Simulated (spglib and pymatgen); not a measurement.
Simulated powder pattern, Co Kα, λ = 1.79026 Å (kinematic, ideal powder, no thermal factors, no anomalous dispersion; the 14 strongest lines at most, above 1 %, up to 2θ = 90°):

```csv
2θ (°),I/Imax (%)
18.96,30
21.30,41
26.78,100
28.14,31
29.59,30
30.09,19
30.29,27
30.57,19
34.27,49
37.29,21
37.48,15
40.62,17
40.92,16
41.50,27
```

Task: To which candidate does the pattern belong?
(A) K2Cu3(SeO3)4, P-1 (No. 2), a = 5.5007 Å, b = 7.4835 Å, c = 8.5759 Å, α = 96.21°, β = 108.39°, γ = 93.19°
(B) RbHSeO4, P1 (No. 1), a = 4.5929 Å, b = 7.4999 Å, c = 10.5220 Å, α = 69.16°, β = 78.05°, γ = 89.46°
(C) MgH2(SeO3)2, P2₁/c (No. 14), a = 5.6894 Å, b = 5.3266 Å, c = 10.8008 Å, α = γ = 90.00°, β = 120.94°
(D) CuH2SeO5, P-1 (No. 2), a = 5.1817 Å, b = 5.6861 Å, c = 7.6637 Å, α = 101.46°, β = 106.58°, γ = 98.72°

Result: D, CuH2SeO5, P-1 (No. 2), a = 5.1817 Å, b = 5.6861 Å, c = 7.6637 Å, α = 101.46°, β = 106.58°, γ = 98.72°

Other candidates: MgH2(SeO3)2, DFT-relaxed, Materials Project mp-697236; RbHSeO4, DFT-relaxed, Materials Project mp-695829; K2Cu3(SeO3)4, DFT-relaxed, Materials Project mp-556074.

Structure: Materials Project mp-23955, relaxed with DFT. Worked out with spglib and pymatgen to 0.01 Å.
